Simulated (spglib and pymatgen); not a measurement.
```cif
data_AlNTi3
_chemical_formula_sum 'Ti3 Al1 N1'
_space_group_name_H-M_alt 'Pm-3m'
_space_group_IT_number 221
_space_group_name_Hall '-P 4 2 3'
_cell_length_a 4.11701
_cell_length_b 4.11701
_cell_length_c 4.11701
_cell_angle_alpha 90.000
_cell_angle_beta 90.000
_cell_angle_gamma 90.000
loop_
_atom_site_label
_atom_site_type_symbol
_atom_site_symmetry_multiplicity
_atom_site_Wyckoff_symbol
_atom_site_fract_x
_atom_site_fract_y
_atom_site_fract_z
_atom_site_occupancy
Ti1 Ti 3 c 0.00000 0.50000 0.50000 1
Al1 Al 1 a 0.00000 0.00000 0.00000 1
N1 N 1 b 0.50000 0.50000 0.50000 1
```

**Question.** Do the factor-group analysis of the Γ-point phonons.

**Answer.** Point group m-3m, 5 atoms in the primitive cell, 15 modes. Γ = 4T1u + T2u. Acoustic: T1u. IR active: 3T1u. Raman active: none. Silent: T2u. (Labels as in phonopy's character tables, standard setting.)

Coordinates from mp-10675 of the Materials Project (computed, not measured). (spglib and pymatgen; tolerance 0.01 Å.)
